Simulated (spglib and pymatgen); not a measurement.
# Cs₃GaSe₃: one structure

Space group P2₁/c (No. 14); a = 8.6218 Å, b = 13.8644 Å, c = 11.2825 Å, α = γ = 90.00°, β = 126.52°

```json
[
 {"atom": "Cs", "site": "4e", "symmetry": "1", "x": "0.3546", "y": "0.4226", "z": "0.1139"},
 {"atom": "Cs", "site": "4e", "symmetry": "1", "x": "0.8697", "y": "0.3069", "z": "0.0860"},
 {"atom": "Cs", "site": "4e", "symmetry": "1", "x": "0.3784", "y": "0.1287", "z": "0.0144"},
 {"atom": "Ga", "site": "4e", "symmetry": "1", "x": "0.0678", "y": "0.0571", "z": "0.1595"},
 {"atom": "Se", "site": "4e", "symmetry": "1", "x": "0.1357", "y": "0.8958", "z": "0.1073"},
 {"atom": "Se", "site": "4e", "symmetry": "1", "x": "0.3455", "y": "0.1603", "z": "0.3044"},
 {"atom": "Se", "site": "4e", "symmetry": "1", "x": "0.1109", "y": "0.5543", "z": "0.2406"}
]
```

Primitive lattice vectors (Å):
```
 8.6218   0.0000   0.0000
 0.0000  13.8644   0.0000
-6.7149   0.0000   9.0667
```

Task: Compute the reciprocal basis b1, b2, b3 (a_i·b_j = 2π δ_ij).

Result: rows in 1/Å:
```
0.7288  0.0000  0.5397
0.0000  0.4532  0.0000
0.0000  0.0000  0.6930
```

Zone volume 0.2289 Å⁻³.

Task: How many irreducible k-points remain of a Γ-centred 8×4×6 mesh, with time reversal?

Result: 78 of 192.

Coordinates from mp-542448 of the Materials Project (computed, not measured). Analysis: spglib and pymatgen, 0.01 Å.
